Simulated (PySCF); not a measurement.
Gas-phase reaction: 5 GeH3 + GeCl3 → 3 GeH3Cl + 3 GeH2

Energies from PySCF, thermal terms from the rigid-rotor harmonic-oscillator model, ideal gas at 1 bar. † marks an energy on the PBE0/def2-TZVP geometry and frequencies. MP2 and CCSD(T) freeze the core. Open shells (unrestricted): GeH3 (multiplicity 2), GeCl3 (multiplicity 2); the rest are closed-shell singlets. Ge: all electrons, no relativistic terms. GeH3, GeCl3, GeH2: computed as isolated molecules; such fragments, hydroxides, amides, oligomers or adducts are transient or little studied in the gas. MP2 isn't extrapolated to the basis-set limit. CCSD(T) isn't extrapolated to the basis-set limit.

CCSD(T)/def2-SVP† gives ΔH°(298 K) = -263 kJ.

**Question.** What do r2SCAN/def2-TZVP†, MP2/def2-TZVPP†, PBE/def2-TZVP† give?

**Answer.** r2SCAN/def2-TZVP†: -192 kJ; MP2/def2-TZVPP†: -252 kJ; PBE/def2-TZVP†: -249 kJ. For scale, ΔH°(298 K) is -263 kJ at this level, -299 kJ at ωB97M-V/def2-TZVP†, and runs from -605 to -142 kJ over the 19 levels computed.
